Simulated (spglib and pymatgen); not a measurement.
## LiBH4: a form to analyse

An unreduced description of a crystal follows.

```
CELL_PARAMETERS angstrom
     -8.49145    -4.31742    -5.71097
      0.00000     4.31742     5.71097
      8.49145     4.31742     0.00000
ATOMIC_POSITIONS crystal
  B  0.61675 0.29033 0.72962
  B  0.53779 0.51645 0.92454
  B  0.31167 0.79033 0.92454
  B  0.84287 0.01645 0.72962
  H  0.49970 0.62214 0.78076
  H  0.69076 0.06541 0.52855
  H  0.19785 0.20544 0.66634
  H  0.65484 0.18464 0.87340
  H  0.56079 0.70544 0.52928
  H  0.36672 0.24137 0.52855
  H  0.78782 0.56541 0.12561
  H  0.06220 0.68464 0.78076
  H  0.59375 0.10134 0.12488
  H  0.65639 0.66398 0.12488
  H  0.49815 0.14280 0.52928
  H  0.09234 0.12214 0.87340
  H  0.01933 0.16398 0.98782
  H  0.46378 0.74137 0.12561
  H  0.95669 0.60134 0.98782
  H  0.13521 0.64280 0.66634
  Li 0.10149 0.50787 0.99682
  Li 0.05305 0.29891 0.65734
  Li 0.89253 0.79891 0.99682
  Li 0.26201 0.00787 0.65734
```

**Question.** What is the symmetry of this crystal? Give space group, standard cell and sites.

**Answer.** Orthorhombic, point group mmm, Pearson symbol oP24; the primitive cell holds 24 atoms. Sites, in one of the equivalent choices of origin:

Space group Pnma (No. 62); a = 8.491 Å, b = 4.317 Å, c = 5.711 Å, α = β = γ = 90.00°

```
atom  site  symmetry       x       y       z
----  ----  --------  ------  ------  ------
Li      4c       .m.  0.1455  0.2500  0.0803
B       4c       .m.  0.3631  0.2500  0.3475
H       8d         1  0.2813  0.0207  0.3185
H       4c       .m.  0.4687  0.2500  0.2037
H       4c       .m.  0.0880  0.7500  0.0485
```

Structure: Materials Project mp-1192133, relaxed with DFT. Analysis: spglib and pymatgen, 0.01 Å.
